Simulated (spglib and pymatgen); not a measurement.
```cif
data_Cl24Cs8Pd8
_chemical_formula_sum 'Cs8 Pd8 Cl24'
_space_group_name_H-M_alt 'Ibam'
_space_group_IT_number 72
_space_group_name_Hall '-I 2 2c'
_cell_length_a 10.63350
_cell_length_b 13.80056
_cell_length_c 8.67503
_cell_angle_alpha 90.000
_cell_angle_beta 90.000
_cell_angle_gamma 90.000
loop_
_atom_site_label
_atom_site_type_symbol
_atom_site_symmetry_multiplicity
_atom_site_Wyckoff_symbol
_atom_site_fract_x
_atom_site_fract_y
_atom_site_fract_z
_atom_site_occupancy
Cs1 Cs 8 g 0.00000 0.32403 0.25000 1
Pd1 Pd 8 j 0.14561 0.05187 0.50000 1
Cl1 Cl 8 j 0.06246 0.10499 0.00000 1
Cl2 Cl 8 j 0.34740 0.00441 0.00000 1
Cl3 Cl 8 j 0.28148 0.29191 0.00000 1
```

### Question
Decompose the zone-centre vibrations into irreducible representations and say which are IR or Raman active.

### Answer
Point group mmm, 20 atoms in the primitive cell, 60 modes. Γ = 9Ag + 10B1g + 5B2g + 6B3g + 5Au + 6B1u + 9B2u + 10B3u. Acoustic: B1u + B2u + B3u. IR active: 5B1u + 8B2u + 9B3u. Raman active: 9Ag + 10B1g + 5B2g + 6B3g. Silent: 5Au. (Labels as in phonopy's character tables, standard setting.)

Structure: Materials Project mp-29882, relaxed with DFT. Worked out with spglib and pymatgen to 0.01 Å.
